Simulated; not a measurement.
## Co3Ge in Fm-3m

Space group Fm-3m (No. 225); a = b = c = 5.691 Å, α = β = γ = 90.00°

```csv
atom,site,symmetry,x,y,z
Ge,4a,m-3m,0.0000,0.0000,0.0000
Co,4b,m-3m,0.5000,0.5000,0.5000
Co,8c,-43m,0.2500,0.2500,0.2500
```

All Co atoms are moved by 0.15 Å along [100], the rest is kept.

Q: Give the symmetry of the changed crystal and its independent sites.

A: Tetragonal, point group 4mm (order 8, from 48), Pearson symbol tI8. (No energy is implied.) Sites in one of the equivalent settings:

Space group I4mm (No. 107); a = b = 4.0240 Å, c = 5.6908 Å, α = β = γ = 90.00°

```
atom  site  symmetry       x       y       z
----  ----  --------  ------  ------  ------
Ge      2a       4mm  0.0000  0.0000  0.0000
Co      2a       4mm  0.0000  0.0000  0.5264
Co      4b      2mm.  0.0000  0.5000  0.2764
```

Cell and atoms are relaxed ones (PBE, magnetic, in a state not proven the lowest, no dispersion term). This is a model phase: the elements were set into a structure type, and it need not exist. (spglib and pymatgen; tolerance 0.01 Å.)
